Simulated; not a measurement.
**Mg on Ir(100): change of the work function**

How does Mg on the hollow site change the work function of Ir(100) as the layer fills?

Calculated with an electronic-structure code; plane-wave DFT, r2SCAN, built-in PAW, in the first sound run; inputs show where later runs differ.

This is a report of a sequence of runs, with most program output left out.

**1. Starting point**

The cell holds 4 atoms: 4 Ir. Its edges and angles: a = 2.715 Å, b = 2.715 Å, c = 23.760 Å, α = 90.0°, β = 90.0°, γ = 90.0°. Vacuum lies along c.

**2. The clean slab**

The bare slab comes first, as the zero from which every change is counted. The two lowest layers are held at bulk places and the upper ones relax. The dipole correction removes the false field that a one-sided slab makes across the periodic vacuum, so each face gets a flat vacuum level of its own.

input.yaml reads:

```yaml
crystal:
  lattice:
    - [2.7152900398, 0.0, 0.0]
    - [0.0, 2.7152900398, 0.0]
    - [0.0, 0.0, 23.76]
  atoms:
    - { symbol: Ir, position: [0.5, 0.5, 0.3787878788] }
    - { symbol: Ir, position: [0.0, 0.0, 0.4595959596] }
    - { symbol: Ir, position: [0.5, 0.5, 0.5404040404] }
    - { symbol: Ir, position: [0.0, 0.0, 0.6212121212] }
kpoints:
  mp_grid: { grid: [11, 11, 1] }
hamiltonian:
  xc: r2scan
scf:
  occupations: { method: fermi_dirac, width: 0.1 }
  convergence: { dr2_threshold: 1.0e-08 }
efield:
  axis: 3
  dipole_correction: true
  ramp_position: 0.97
  ramp_width: 0.06
relax:
  f_tol: 0.02
  max_steps: 60
  constraints: [{ sites: [0, 1] }]
output:
  write_potential: true
  write_density: true
  volumetric_format: npy
```

On the command line:

```
dft run input.yaml --threads 4 --pin off --max-ram 12288MiB --backend cpu --events-out ev --progress --plain --runs-dir out
```

The job ended after 54 s (4 threads of Intel Xeon Platinum 8259CL at 2.50GHz (Skylake/Cascade Lake), shared host; peak memory 0.9 GiB; 3.1 min of CPU time).

Relaxation path:

```
step  energy less that of the first step (eV)  largest force component (eV/Å)
   1                                   0.0000                          0.9128
   2                                   0.0344                          1.5279
   3                                  -0.0437                          0.2042
   4                                  -0.0453                          0.0024
```

Relaxation step 2 was tried and not accepted.

Forces are held to the 8 operations that the run works with; a distortion that breaks them can't arise in this run.

The atoms that moved most (Å):

| atom | dx | dy | dz | length |
| --- | --- | --- | --- | --- |
| Ir4 | 0.000 | 0.000 | -0.073 | 0.073 |
| Ir3 | 0.000 | 0.000 | 0.021 | 0.021 |

The relaxed structure:

```xyz
4
Lattice="2.7153 0.0000 0.0000 0.0000 2.7153 0.0000 0.0000 0.0000 23.7600" Properties=species:S:1:pos:R:3
Ir    1.3576    1.3576    9.0000
Ir    0.0000    0.0000   10.9200
Ir    1.3576    1.3576   12.8606
Ir    0.0000    0.0000   14.6866
```

Numbers from this step:

| Property | Result |
| --- | --- |
| energy at zero smearing | -47791.8564 eV |
| work function, upper face | 5.632 eV |
| dipole along the normal | 4.18e-4 e·Å |

Running mean over 1.92 Å of the planar mean; the ramp of the sawtooth is left out. The electron's electrostatic potential energy less the Fermi level by z:

| z (Å) | electron's electrostatic potential energy less the Fermi level (eV) |
| --- | --- |
| 4 | 5.64 |
| 5 | 5.64 |
| 6 | 5.59 |
| 7 | 4.85 |
| 8 | -3.33 |
| 9 | -12.1 |
| 10 | -12.9 |
| 11 | -13.2 |
| 12 | -13.1 |
| 13 | -13.7 |
| 14 | -14.0 |
| 15 | -10.9 |
| 16 | 0.496 |
| 17 | 5.29 |
| 18 | 5.61 |
| 19 | 5.63 |
| 20 | 5.63 |

The relaxation took 4 steps and lowered the energy by 0.045 eV; the largest force on the free atoms ends at 0.0024 eV/Å.

The work function of the upper face is 5.63 eV.

**3. The covered slab, k-mesh 6×6×1, coverage 0.25 ML**

System of this step: Mg/Ir(100). The cell holds 17 atoms: 16 Ir and 1 Mg. Its edges and angles: a = 5.431 Å, b = 5.431 Å, c = 25.941 Å, α = 90.0°, β = 90.0°, γ = 90.0°. Vacuum lies along c.

The clean slab as it ended is repeated in the plane and the adsorbate is set on one face; the cell's size fixes the coverage, and the k-mesh shrinks with it to keep the sampling density about even. Adsorbate and upper layers relax, since the dipole depends on the height.

input.yaml reads:

```yaml
crystal:
  lattice:
    - [5.4305800796, 0.0, 0.0]
    - [0.0, 5.4305800796, 0.0]
    - [0.0, 0.0, 25.9407319992]
  atoms:
    - { symbol: Ir, position: [0.25, 0.25, 0.34694472] }
    - { symbol: Ir, position: [0.0, 0.0, 0.4209595936] }
    - { symbol: Ir, position: [0.25, 0.25, 0.4957691524] }
    - { symbol: Ir, position: [0.0, 0.0, 0.5661597289] }
    - { symbol: Ir, position: [0.25, 0.75, 0.34694472] }
    - { symbol: Ir, position: [0.0, 0.5, 0.4209595936] }
    - { symbol: Ir, position: [0.25, 0.75, 0.4957691524] }
    - { symbol: Ir, position: [0.0, 0.5, 0.5661597289] }
    - { symbol: Ir, position: [0.75, 0.25, 0.34694472] }
    - { symbol: Ir, position: [0.5, 0.0, 0.4209595936] }
    - { symbol: Ir, position: [0.75, 0.25, 0.4957691524] }
    - { symbol: Ir, position: [0.5, 0.0, 0.5661597289] }
    - { symbol: Ir, position: [0.75, 0.75, 0.34694472] }
    - { symbol: Ir, position: [0.5, 0.5, 0.4209595936] }
    - { symbol: Ir, position: [0.75, 0.75, 0.4957691524] }
    - { symbol: Ir, position: [0.5, 0.5, 0.5661597289] }
    - { symbol: Mg, position: [0.25, 0.25, 0.65305528] }
kpoints:
  mp_grid: { grid: [6, 6, 1] }
hamiltonian:
  xc: r2scan
scf:
  occupations: { method: fermi_dirac, width: 0.1 }
  convergence: { dr2_threshold: 1.0e-08 }
efield:
  axis: 3
  dipole_correction: true
  ramp_position: 0.97
  ramp_width: 0.06
relax:
  f_tol: 0.02
  max_steps: 60
  constraints: [{ sites: [0, 1, 4, 5, 8, 9, 12, 13] }]
output:
  bader: true
  dos: { projected: true, e_range: [-8, 4] }
  write_potential: true
  write_density: true
  volumetric_format: npy
  elf: true
```

Elapsed: 11 min, on 4 threads; peak memory 5.4 GiB.

Relaxation path:

| step | energy less that of the first step (eV) | largest force component (eV/Å) |
| --- | --- | --- |
| 1 | 0.0000 | 2.0202 |
| 2 | -0.3961 | 1.2135 |
| 3 | -0.5235 | 0.1429 |
| 4 | -0.5325 | 0.0815 |
| 5 | -0.5344 | 0.0274 |
| 6 | -0.5345 | 0.0010 |

The run keeps the 8 symmetry operations that it works with, so distortions that break them were not tested.

The atoms that moved most (Å):

```
atom      dx      dy      dz  length
Mg17   0.000   0.000  -0.419   0.419
Ir16   0.015   0.015   0.026   0.034
Ir12   0.015  -0.015   0.026   0.034
 Ir8  -0.015   0.015   0.026   0.034
 Ir4  -0.015  -0.015   0.026   0.034
 Ir3   0.000   0.000   0.027   0.027
Ir15   0.000   0.000  -0.024   0.024
Ir11   0.000   0.000   0.020   0.020
```

Final coordinates:

```cif
data_structure
_symmetry_space_group_name_H-M 'P 1'
_symmetry_Int_Tables_number 1
_cell_length_a 5.4306
_cell_length_b 5.4306
_cell_length_c 25.9407
_cell_angle_alpha 90.000
_cell_angle_beta 90.000
_cell_angle_gamma 90.000
_cell_volume 765.02
loop_
_atom_site_label
_atom_site_type_symbol
_atom_site_fract_x
_atom_site_fract_y
_atom_site_fract_z
_atom_site_occupancy
Ir1 Ir 0.25000 0.25000 0.34694 1
Ir2 Ir 0.00000 0.00000 0.42096 1
Ir3 Ir 0.25000 0.25000 0.49680 1
Ir4 Ir 0.99719 0.99719 0.56715 1
Ir5 Ir 0.25000 0.75000 0.34694 1
Ir6 Ir 0.00000 0.50000 0.42096 1
Ir7 Ir 0.25000 0.75000 0.49653 1
Ir8 Ir 0.99719 0.50281 0.56715 1
Ir9 Ir 0.75000 0.25000 0.34694 1
Ir10 Ir 0.50000 0.00000 0.42096 1
Ir11 Ir 0.75000 0.25000 0.49653 1
Ir12 Ir 0.50281 0.99719 0.56715 1
Ir13 Ir 0.75000 0.75000 0.34694 1
Ir14 Ir 0.50000 0.50000 0.42096 1
Ir15 Ir 0.75000 0.75000 0.49483 1
Ir16 Ir 0.50281 0.50281 0.56715 1
Mg17 Mg 0.25000 0.25000 0.63692 1
```

Numbers from this step:

* energy at zero smearing: -193095.6980 eV
* work function, upper face: 3.106 eV
* work function, lower face: 5.662 eV
* dipole along the normal: 0.4166 e·Å
* step between the vacuum levels: -2.556 eV

Running mean over 1.92 Å of the planar mean; the ramp of the sawtooth is left out. Table of electron's electrostatic potential energy less the Fermi level by z:

```csv
z (Å),electron's electrostatic potential energy less the Fermi level (eV)
3.5,5.66
4.0,5.66
4.5,5.66
5.0,5.66
5.5,5.65
6.0,5.61
6.5,5.46
7.0,4.86
7.5,2.37
8.0,-3.31
8.5,-9.28
9.0,-12.1
9.5,-12.7
10.0,-12.9
10.5,-13.0
11.0,-13.1
11.5,-13.0
12.0,-12.9
12.5,-13.1
13.0,-13.5
13.5,-14.0
14.0,-13.9
14.5,-13.0
15.0,-11.4
15.5,-7.41
16.0,-2.34
16.5,0.733
17.0,1.42
17.5,2.07
18.0,2.73
18.5,2.97
19.0,3.06
19.5,3.09
20.0,3.10
20.5,3.10
21.0,3.11
21.5,3.11
22.0,3.11
22.5,3.11
```

The density of states has structure finer than the step of the table below, so its rows give means over 0.25 eV, whole bins alone (the curve runs from -8 to 1.98 eV). Peaks (eV: height): -3.640: 33.2, -3.580: 46.4, -3.520: 43.3, -3.400: 37.7, -3.190: 62.5, -2.920: 51.2, -2.050: 40.0.

Density of states against energy, zero at the Fermi level; means over each step:

```
energy (eV)  density of states (states/eV a cell)
      -7.75                                  7.30
      -7.50                                  10.8
      -7.25                                 10.00
      -7.00                                  16.1
      -6.75                                  16.3
      -6.50                                  17.4
      -6.25                                  17.6
      -6.00                                  16.5
      -5.75                                  15.2
      -5.50                                  16.4
      -5.25                                  14.6
      -5.00                                  15.3
      -4.75                                  14.1
      -4.50                                  20.2
      -4.25                                  17.6
      -4.00                                  17.6
      -3.75                                  18.4
      -3.50                                  31.6
      -3.25                                  26.0
      -3.00                                  20.7
      -2.75                                  11.0
      -2.50                                  15.7
      -2.25                                  25.0
      -2.00                                  26.6
      -1.75                                  16.3
      -1.50                                  21.0
      -1.25                                  21.6
      -1.00                                  20.5
      -0.75                                  19.4
      -0.50                                  18.5
      -0.25                                  20.6
       0.00                                  21.8
       0.25                                  18.7
       0.50                                  15.6
       0.75                                  17.2
       1.00                                  23.5
       1.25                                  15.2
       1.50                                  10.8
       1.75                                  7.94
```

Projected DOS per atom over height of the atomic layer and energy from the Fermi level. Layers: Ir4 Ir4 Ir4 Ir4 Mg from below.

Ten even steps from '0' (0.02 states/eV) to '9' (1.85 states/eV), each cell a mean:
```
21122
34442
57751
65541
95570
85460
84470
75581
95470
95490
62381
77781
67870
46560
66540
45440
45540
46540
37740
26830
14520
03310
```
Columns: height of the atomic layer (Å) from 9 to 16.5; rows upwards: energy from the Fermi level (eV) from -7.96 to 1.95.

ELF in the ca plane at fractional y = 0.250, with atoms of Ir and Mg within 0.2 Å of it. It is the smooth field of the valence electrons, not physical close to the nuclei.

Ten even steps from '0' (0.00) to '9' (0.67), each cell a mean:
```
34554344444444443444566666654210000000000000
34688644334446885444444443321000000000000000
35998964222369899433222211100000000000000000
36976974212379679532222111000000000000000000
34799854323448997443333322110000000000000000
34465434444434553444555555432100000000000000
45654344454444444444567776665321000000000000
34554344444444443444567521135542100000000000
34688644334445885444453133103653100000000000
35998964222369889533331455502564200000000000
36976974212379679532221544501564210000000000
34799854323448997433341255302654200000000000
34465434444434553444565211015653100000000000
45654344454444444444677754456531000000000000
```
Columns run along c (16.0 Å, from fractional 0.29 to 0.91 of the cell), rows up along a (5.4 Å). Atoms in or near the plane, at fractional coordinates: Ir at (0.35, 0.25), Ir at (0.50, 0.25), Ir at (0.35, 0.75), Ir at (0.50, 0.75), Mg at (0.64, 0.25).

Electrostatic potential energy in the ca plane at fractional y = 0.250, with atoms of Ir and Mg within 0.2 Å of it. With pseudopotentials it is smooth inside the atoms' cores, unlike the true potential.

Values in eV, 8 rows by 16 columns, each cell a mean:
```
  3 -16   1   4   0 -16   2   6   9   8   8   8   8   9   9   9
-11 -59 -13   6 -18 -59  -8   8   9   9   9   9   9   9   9   9
 -7 -52  -9   6 -13 -51  -5   8   9   9   9   8   8   9   9   9
  6  -5   3   3   3  -5   4   5   8   7   8   8   8   9   9   9
  3 -16   1   4   0 -16   2   5   0  -2   5   8   8   9   9   9
-11 -59 -13   7 -18 -59  -8   6 -27 -35   3   7   8   9   9   9
 -7 -52  -9   6 -13 -51  -5   6 -19 -26   4   7   8   9   9   9
  6  -5   3   3   3  -5   4   5   4   2   6   8   8   9   9   9
```
Columns run along c (16.0 Å, from fractional 0.29 to 0.91 of the cell; values clipped at the 3rd and 97th percentile), rows up along a (5.4 Å). Atoms in or near the plane, at fractional coordinates: Ir at (0.35, 0.25), Ir at (0.50, 0.25), Ir at (0.35, 0.75), Ir at (0.50, 0.75), Mg at (0.64, 0.25).

Valence density in the ca plane at fractional y = 0.250, with atoms of Ir and Mg within 0.2 Å of it. It is the smooth field of the valence electrons, not physical close to the nuclei.

Ten steps, logarithmic in the rise over the least value, from '0' (0 e/Å³) to '9' (22 e/Å³), each cell a mean:
```
01223221222122332222211000000000000000000000
02456432111224654221110000000000000000000000
13677742111246776321100000000000000000000000
13678742111247886321100000000000000000000000
12577632111236775311110000000000000000000000
01344322121123443222111000000000000000000000
01122211222112222222211100000000000000000000
01223221222122332222211100000000000000000000
02456432111224654211111133100000000000000000
13677742111246776311111588400000000000000000
13678742111247886321111699500000000000000000
12577632111236775311111366200000000000000000
01344322121123443222211111000000000000000000
01122211222112222222221100000000000000000000
```
Columns run along c (16.0 Å, from fractional 0.29 to 0.91 of the cell), rows up along a (5.4 Å). Atoms in or near the plane, at fractional coordinates: Ir at (0.35, 0.25), Ir at (0.50, 0.25), Ir at (0.35, 0.75), Ir at (0.50, 0.75), Mg at (0.64, 0.25).

The relaxation took 6 steps and lowered the energy by 0.53 eV; the largest force on the free atoms ends at 0.0010 eV/Å.

By hand: a sheet of dipoles makes a step −p/(ε₀A) in the electron's potential. With e/ε₀ = 180.95 V·Å, p = 0.4166 e·Å and A = 29.49 Å², that is −180.95 × (0.4166) / 29.49 = -2.556 eV, and the two vacuum levels of the run differ by -2.556 eV.

The covered face has 3.11 eV, -2.53 eV against the clean one; the bare back face has moved by +0.02 eV, a measure of how thin the slab is.

**4. The covered slab, k-mesh 6×6×1, coverage 0.5 ML**

System of this step: Mg/Ir(100). The cell holds 18 atoms: 16 Ir and 2 Mg. Its edges and angles: a = 5.431 Å, b = 5.431 Å, c = 25.941 Å, α = 90.0°, β = 90.0°, γ = 90.0°. Vacuum lies along c.

Another coverage, to see how the dipoles act on each other as their distance changes.

Changes to input.yaml since step 3:

```diff
@@ -23,2 +23,3 @@
     - { symbol: Mg, position: [0.25, 0.25, 0.65305528] }
+    - { symbol: Mg, position: [0.75, 0.75, 0.65305528] }
 kpoints:
@@ -45,2 +46 @@
   volumetric_format: npy
-  elf: true
```

Elapsed: 9.3 min, on 4 threads; peak memory 5.6 GiB; 35 min of CPU time.

Step by step:

| step | energy less that of the first step (eV) | largest force component (eV/Å) |
| --- | --- | --- |
| 1 | 0.0000 | 1.6719 |
| 2 | -0.7129 | 0.8740 |
| 3 | -0.8580 | 0.2440 |
| 4 | -0.8716 | 0.0331 |
| 5 | -0.8717 | 0.0053 |

Forces are held to the 16 operations that the run works with; a distortion that breaks them can't arise in this run.

The atoms that moved most (Å):

| atom | dx | dy | dz | length |
| --- | --- | --- | --- | --- |
| Mg18 | 0.000 | 0.000 | -0.379 | 0.379 |
| Mg17 | 0.000 | 0.000 | -0.379 | 0.379 |
| Ir4 | 0.000 | 0.000 | 0.040 | 0.040 |
| Ir8 | 0.000 | 0.000 | 0.040 | 0.040 |
| Ir16 | 0.000 | 0.000 | 0.040 | 0.040 |
| Ir12 | 0.000 | 0.000 | 0.040 | 0.040 |
| Ir7 | 0.000 | 0.000 | 0.025 | 0.025 |
| Ir11 | 0.000 | 0.000 | 0.025 | 0.025 |

The relaxed structure:

```xyz
18
Lattice="5.4306 0.0000 0.0000 0.0000 5.4306 0.0000 0.0000 0.0000 25.9407" Properties=species:S:1:pos:R:3
Ir    1.3576    1.3576    9.0000
Ir    0.0000    0.0000   10.9200
Ir    1.3576    1.3576   12.8545
Ir    0.0000    0.0000   14.7262
Ir    1.3576    4.0729    9.0000
Ir    0.0000    2.7153   10.9200
Ir    1.3576    4.0729   12.8860
Ir    0.0000    2.7153   14.7262
Ir    4.0729    1.3576    9.0000
Ir    2.7153    0.0000   10.9200
Ir    4.0729    1.3576   12.8860
Ir    2.7153    0.0000   14.7262
Ir    4.0729    4.0729    9.0000
Ir    2.7153    2.7153   10.9200
Ir    4.0729    4.0729   12.8545
Ir    2.7153    2.7153   14.7262
Mg    1.3576    1.3576   16.5614
Mg    4.0729    4.0729   16.5614
```

This step gave:

- energy at zero smearing: -195023.9202 eV
- work function, upper face: 2.626 eV
- work function, lower face: 5.647 eV
- dipole along the normal: 0.4925 e·Å
- step between the vacuum levels: -3.022 eV

The density of states has structure finer than the step of the table below, so its rows give means over 0.25 eV, whole bins alone (the curve runs from -8 to 1.98 eV). Peaks (eV: height): -3.670: 37.0, -3.550: 39.0, -3.190: 39.0, -2.980: 49.4, -2.170: 40.4, 0.870: 30.0, 1.020: 29.6.

Table of density of states by energy, zero at the Fermi level; means over each step:

| energy (eV) | density of states (states/eV a cell) |
| --- | --- |
| -7.75 | 7.02 |
| -7.50 | 10.7 |
| -7.25 | 9.63 |
| -7.00 | 16.0 |
| -6.75 | 16.3 |
| -6.50 | 17.9 |
| -6.25 | 17.2 |
| -6.00 | 16.4 |
| -5.75 | 15.0 |
| -5.50 | 15.0 |
| -5.25 | 14.5 |
| -5.00 | 16.1 |
| -4.75 | 13.7 |
| -4.50 | 20.4 |
| -4.25 | 21.3 |
| -4.00 | 17.8 |
| -3.75 | 19.6 |
| -3.50 | 27.8 |
| -3.25 | 27.1 |
| -3.00 | 24.6 |
| -2.75 | 12.5 |
| -2.50 | 16.9 |
| -2.25 | 25.3 |
| -2.00 | 25.0 |
| -1.75 | 20.5 |
| -1.50 | 22.6 |
| -1.25 | 19.8 |
| -1.00 | 16.7 |
| -0.75 | 20.4 |
| -0.50 | 18.4 |
| -0.25 | 22.1 |
| 0.00 | 19.9 |
| 0.25 | 20.0 |
| 0.50 | 14.1 |
| 0.75 | 19.1 |
| 1.00 | 24.8 |
| 1.25 | 14.9 |
| 1.50 | 10.5 |
| 1.75 | 7.76 |

Projected DOS per atom over height of the atomic layer and energy from the Fermi level. Layers: Ir4 Ir4 Ir4 Ir4 Mg2 from below.

Ten even steps from '_' (0.02 states/eV) to '@' (1.90 states/eV), each cell a mean:
```
::......__
--====--..
**####++..
++======..
@@++==++__
%%++--++__
%%====++__
##++++@@__
@@==++##__
@@++==%%__
**::--##..
####%%%%..
**######__
==++++##::
++**++++__
======++__
==**++++__
==**==--__
--####==__
::**%%==__
__==++::__
__::--..__
```
Columns: height of the atomic layer (Å) from 9 to 16.6; rows upwards: energy from the Fermi level (eV) from -7.96 to 1.95.

The relaxation took 5 steps and lowered the energy by 0.87 eV; the largest force on the free atoms ends at 0.0053 eV/Å.

The covered face has 2.63 eV, -3.01 eV against the clean one; the bare back face has moved by +0.00 eV, a measure of how thin the slab is.

(Part 1 of 2 ends here.)

[Logs are printed without paths, hosts, clocks, repeated set-up lines and the standing remarks that a program may print on its own settings, such as how far it seeks lower states.]

[Hosts, paths, dates, database ids (printed as entryN), source tags and the programs' standing remarks are cut or masked in the printed files.]

[Maps of the electrostatic potential energy from the program leave out the sawtooth potential of an applied field or a dipole correction, so their vacuum need not be flat; planar profiles and work functions include it.]

[The density of states shown here was stored with 400 of the rows of the run's finer table, so its peaks can read low, often by over a quarter, or be missed, and its means over a window can be off by a tenth or more.]
